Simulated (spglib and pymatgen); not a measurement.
Simulated powder pattern, Co Kα, λ = 1.79026 Å (kinematic, ideal powder, no thermal factors, no anomalous dispersion; the 14 strongest lines at most, above 1 %, up to 2θ = 90°):

```csv
2θ (°),I/Imax (%)
14.06,34
16.51,66
18.04,100
18.22,20
19.68,19
22.04,45
24.80,34
25.49,38
25.90,20
28.24,41
28.34,37
29.10,30
29.61,17
45.12,22
```

**Question.** Pick the candidate that matches the pattern.
(A) K4Re2Cl10O, I4/mmm (No. 139), a = b = 7.1743 Å, c = 17.9273 Å, α = β = γ = 90.00°
(B) LaSClO4, P2₁/c (No. 14), a = 6.8249 Å, b = 8.2270 Å, c = 8.7351 Å, α = γ = 90.00°, β = 113.84°
(C) ReS2ClO9, P-1 (No. 2), a = 7.2768 Å, b = 7.9231 Å, c = 8.2832 Å, α = 89.99°, β = 79.33°, γ = 67.80°
(D) GdSClO4, P2₁/c (No. 14), a = 9.5491 Å, b = 6.6395 Å, c = 6.8848 Å, α = γ = 90.00°, β = 105.07°

**Answer.** C, ReS2ClO9, P-1 (No. 2), a = 7.2768 Å, b = 7.9231 Å, c = 8.2832 Å, α = 89.99°, β = 79.33°, γ = 67.80°

Other candidates: LaSClO4, DFT-relaxed, Materials Project mp-559820; GdSClO4, DFT-relaxed, Materials Project mp-558122; K4Re2Cl10O, DFT-relaxed, Materials Project mp-557320.

The structure is the DFT-relaxed one (GGA, GGA+U or r2SCAN) of Materials Project entry mp-1193300. Analysis: spglib and pymatgen, 0.01 Å.
